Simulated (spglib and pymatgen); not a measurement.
```cif
data_Ce10Ge16Mg16
_chemical_formula_sum 'Ce10 Mg16 Ge16'
_space_group_name_H-M_alt 'C2/m'
_space_group_IT_number 12
_space_group_name_Hall '-C 2y'
_cell_length_a 16.37835
_cell_length_b 4.58936
_cell_length_c 13.19953
_cell_angle_alpha 90.000
_cell_angle_beta 92.741
_cell_angle_gamma 90.000
loop_
_atom_site_label
_atom_site_type_symbol
_atom_site_symmetry_multiplicity
_atom_site_Wyckoff_symbol
_atom_site_fract_x
_atom_site_fract_y
_atom_site_fract_z
_atom_site_occupancy
Ce1 Ce 4 i 0.10430 0.00000 0.74640 1
Ce2 Ce 4 i 0.09540 0.00000 0.43660 1
Ce3 Ce 2 b 0.00000 0.50000 0.00000 1
Mg1 Mg 4 i 0.17910 0.00000 0.00280 1
Mg2 Mg 4 i 0.21520 0.00000 0.23020 1
Mg3 Mg 4 i 0.29990 0.00000 0.43180 1
Mg4 Mg 4 i 0.07200 0.50000 0.25130 1
Ge1 Ge 4 i 0.05760 0.00000 0.14740 1
Ge2 Ge 4 i 0.27670 0.00000 0.63710 1
Ge3 Ge 4 i 0.34170 0.00000 0.11170 1
Ge4 Ge 4 i 0.46410 0.00000 0.41070 1
```

Problem. List the strongest reflections for Cu Kα radiation (λ = 1.54184 Å).

Solution. Simulated powder pattern, Cu Kα, λ = 1.54184 Å (kinematic, ideal powder, no thermal factors, no anomalous dispersion; the 30 strongest lines at most, above 1 %, up to 2θ = 90°):

| 2θ (°) | d (Å) | I/Imax (%) | hkl |
|---|---|---|---|
| 6.70 | 13.184 | 30 | (001) |
| 10.82 | 8.180 | 42 | (200) |
| 17.68 | 5.017 | 19 | (202) |
| 23.43 | 3.796 | 15 | (203) |
| 24.40 | 3.649 | 36 | (112) |
| 25.07 | 3.552 | 22 | (-4 0 2) |
| 28.43 | 3.139 | 16 | (-3 1 2) |
| 28.84 | 3.096 | 69 | (113) |
| 29.11 | 3.068 | 25 | (-4 0 3) |
| 29.70 | 3.008 | 13 | (204) |
| 32.14 | 2.785 | 27 | (-3 1 3) |
| 33.14 | 2.703 | 100 | (313) |
| 33.23 | 2.696 | 31 | (-6 0 1) |
| 33.64 | 2.664 | 64 | (510) |
| 34.15 | 2.626 | 16 | (114) |
| 35.01 | 2.563 | 16 | (-6 0 2) |
| 36.82 | 2.441 | 51 | (-3 1 4) |
| 39.26 | 2.295 | 63 | (020) |
| 42.22 | 2.140 | 27 | (-3 1 5) |
| 44.32 | 2.044 | 23 | (711) |
| 47.92 | 1.898 | 15 | (406) |
| 49.11 | 1.855 | 15 | (-2 0 7) |
| 49.61 | 1.838 | 13 | (-4 2 3)+(316) |
| 50.09 | 1.821 | 14 | (803) |
| 52.36 | 1.747 | 17 | (-6 2 1) |
| 63.62 | 1.463 | 13 | (426)+(806) |
| 64.61 | 1.443 | 13 | (-2 2 7) |
| 65.37 | 1.428 | 12 | (-7 1 7) |
| 65.43 | 1.426 | 12 | (823) |
| 67.30 | 1.391 | 12 | (333) |

The structure is the DFT-relaxed one (GGA, GGA+U or r2SCAN) of Materials Project entry mp-1192858. Analysis: spglib and pymatgen, 0.01 Å.
